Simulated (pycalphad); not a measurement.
Source of the numbers: pycalphad with the COST 507 light-alloy database (1999); pressure 1 atm. These are 1990s assessments: newer ones move some temperatures and phases. Phase fractions are per mole of atoms. Kinetics are ignored, which matters at the lower temperatures.

**Question.** Give the equilibrium state of Ti-54.3Mn (at.%) at 227 °C.

**Answer.** 
```
T = 500.00 K, P = 101325 Pa, N = 1 mol of atoms
G = -24569 J/mol, H = -936 J/mol, S = 47.27 J/(mol K)  (SER reference)
chemical potentials (J/mol): Ti -17353, Mn -30642
phase             fraction      x(Ti)      x(Mn)
ALPHA_TIMN          0.7362     0.5000     0.5000
LAVES_C14           0.2638     0.3370     0.6630
```

**Question.** Give the equilibrium state of Ti-54.3Mn (at.%) at 927 °C.

**Answer.** 
```
T = 1200.00 K, P = 101325 Pa, N = 1 mol of atoms
G = -68950 J/mol, H = 23263 J/mol, S = 76.84 J/(mol K)  (SER reference)
chemical potentials (J/mol): Ti -63477, Mn -73556
phase             fraction      x(Ti)      x(Mn)
BETA_TIMN           0.7390     0.4850     0.5150
LAVES_C14           0.2610     0.3777     0.6223
```

Database names, with the compositions (at.%) that they take in these runs: LAVES_C14: Mn 60-66 Ti 34-40; BETA_TIMN: Mn 52 Ti 48; ALPHA_TIMN: Ti 50 Mn 50.
